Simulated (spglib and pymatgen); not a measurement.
Total pair distribution g(r) of the ideal crystal, all pairs weighted alike, broadened by a Gaussian of σ = 0.08 Å:

(r (Å), g(r)): (1.6, 0.00); (1.7, 0.01); (1.8, 0.22); (1.9, 1.31); (2.0, 2.41); (2.1, 2.52); (2.2, 1.94); (2.3, 1.09); (2.4, 0.30); (2.5, 0.02); (2.6, 0.03); (2.7, 0.38); (2.8, 1.22); (2.9, 1.85); (3.0, 2.13); (3.1, 1.89); (3.2, 1.07); (3.3, 0.27); (3.4, 0.36); (3.5, 1.19); (3.6, 1.28); (3.7, 0.92); (3.8, 1.34); (3.9, 1.26); (4.0, 0.74); (4.1, 0.86); (4.2, 0.93); (4.3, 0.77); (4.4, 0.52); (4.5, 0.43); (4.6, 0.75); (4.7, 0.99); (4.8, 1.43); (4.9, 1.35); (5.0, 0.92); (5.1, 0.99); (5.2, 1.51); (5.3, 1.41); (5.4, 0.70); (5.5, 0.92); (5.6, 1.53); (5.7, 1.27); (5.8, 0.75); (5.9, 0.84); (6.0, 1.07)

Q: Pick the candidate that matches the pair distribution.
A) Li(FeP)2, I4/mmm (No. 139), a = b = 3.7622 Å, c = 9.0453 Å, α = β = γ = 90.00°
B) LiFeF3, Cc (No. 9), a = 9.1348 Å, b = 5.2360 Å, c = 5.5866 Å, α = γ = 90.00°, β = 122.11°
C) LiFeF4, C2/m (No. 12), a = 12.8385 Å, b = 3.9228 Å, c = 6.6093 Å, α = γ = 90.00°, β = 108.42°
D) Li(Fe3P2)2, P-6m2 (No. 187), a = b = 6.7024 Å, c = 3.2321 Å, α = β = 90.00°, γ = 120.00°

A: B, LiFeF3, Cc (No. 9), a = 9.1348 Å, b = 5.2360 Å, c = 5.5866 Å, α = γ = 90.00°, β = 122.11°

Other candidates: LiFeF4, DFT-relaxed, Materials Project mp-1176693; Li(Fe3P2)2, DFT-relaxed, Materials Project mp-758594; Li(FeP)2, DFT-relaxed, Materials Project mp-758741.

The structure is the DFT-relaxed one (GGA, GGA+U or r2SCAN) of Materials Project entry mp-761166. Analysis: spglib and pymatgen, 0.01 Å.
